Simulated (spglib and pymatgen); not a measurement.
Space group Pmm2 (No. 25); a = 3.8978 Å, b = 4.2376 Å, c = 10.5899 Å, α = β = γ = 90.00°

```tsv
atom	site	symmetry	x	y	z
Ho	1a	mm2	0.0000	0.0000	0.1410
Ho	1b	mm2	0.0000	0.5000	0.6378
Ho	1d	mm2	0.5000	0.5000	0.3615
Ho	1c	mm2	0.5000	0.0000	0.8607
Si	1a	mm2	0.0000	0.0000	0.4186
Ge	1b	mm2	0.0000	0.5000	0.9143
Ge	1d	mm2	0.5000	0.5000	0.0850
Ge	1c	mm2	0.5000	0.0000	0.5810
```

All Si atoms are moved by 0.15 Å along [100], the rest is kept.

Which space group has the crystal after this change?

Monoclinic, point group m (order 2, from 4), Pearson symbol mP8. (No energy is implied.) Sites in one of the equivalent settings:

Space group Pm (No. 6); a = 3.898 Å, b = 4.238 Å, c = 10.590 Å, α = β = γ = 90.00°

```json
[
 {"atom": "Ho", "site": "1a", "symmetry": "m", "x": "0.0000", "y": "0.0000", "z": "0.1410"},
 {"atom": "Ho", "site": "1b", "symmetry": "m", "x": "0.0000", "y": "0.5000", "z": "0.6378"},
 {"atom": "Ho", "site": "1b", "symmetry": "m", "x": "0.5000", "y": "0.5000", "z": "0.3615"},
 {"atom": "Ho", "site": "1a", "symmetry": "m", "x": "0.5000", "y": "0.0000", "z": "0.8607"},
 {"atom": "Si", "site": "1a", "symmetry": "m", "x": "0.0385", "y": "0.0000", "z": "0.4186"},
 {"atom": "Ge", "site": "1b", "symmetry": "m", "x": "0.0000", "y": "0.5000", "z": "0.9143"},
 {"atom": "Ge", "site": "1b", "symmetry": "m", "x": "0.5000", "y": "0.5000", "z": "0.0850"},
 {"atom": "Ge", "site": "1a", "symmetry": "m", "x": "0.5000", "y": "0.0000", "z": "0.5810"}
]
```

Structure: Materials Project mp-1223846, relaxed with DFT. Analysis: spglib and pymatgen, 0.01 Å.
